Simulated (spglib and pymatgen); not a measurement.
**V2MoO8 structure problem**

```cif
data_Mo2O16V4
_chemical_formula_sum 'V4 Mo2 O16'
_space_group_name_H-M_alt 'C2/m'
_space_group_IT_number 12
_space_group_name_Hall '-C 2y'
_cell_length_a 19.51891
_cell_length_b 3.77605
_cell_length_c 3.90943
_cell_angle_alpha 90.000
_cell_angle_beta 90.135
_cell_angle_gamma 90.000
loop_
_space_group_symop_operation_xyz
  'x, y, z'
  '-x, -y, -z'
  '-x, y, -z'
  'x, -y, z'
  'x+1/2, y+1/2, z'
  '-x+1/2, -y+1/2, -z'
  '-x+1/2, y+1/2, -z'
  'x+1/2, -y+1/2, z'
loop_
_atom_site_label
_atom_site_type_symbol
_atom_site_symmetry_multiplicity
_atom_site_Wyckoff_symbol
_atom_site_fract_x
_atom_site_fract_y
_atom_site_fract_z
_atom_site_occupancy
V1 V 4 i 0.18979 0.00000 0.58826 1
Mo1 Mo 2 c 0.50000 0.50000 0.50000 1
O1 O 2 d 0.00000 0.50000 0.50000 1
O2 O 2 a 0.00000 0.00000 0.00000 1
O3 O 4 i 0.18860 0.00000 0.00625 1
O4 O 4 i 0.09867 0.00000 0.50545 1
O5 O 4 i 0.29085 0.00000 0.49240 1
```

Q: Treat the ions as point charges V +5, Mo +6, O -2: what are the Madelung potentials and the lattice sum per formula unit?

A: Ewald energy -675.68 eV per V2MoO8 (-65193 kJ/mol). Potentials: V (4i) -53.32 V, Mo (2c) -61.93 V, O (2d) 28.61 V, O (2a) 26.48 V, O (4i at 0.189, 0.000, 0.006) 26.46 V, O (4i at 0.099, 0.000, 0.505) 27.41 V, O (4i at 0.291, 0.000, 0.492) 30.21 V (zero of potential: the cell average). This is the point-charge term alone, without repulsion, polarisation or covalency.

The structure is the DFT-relaxed one (GGA, GGA+U or r2SCAN) of Materials Project entry mp-27877. By spglib and pymatgen, symprec 0.01 Å.
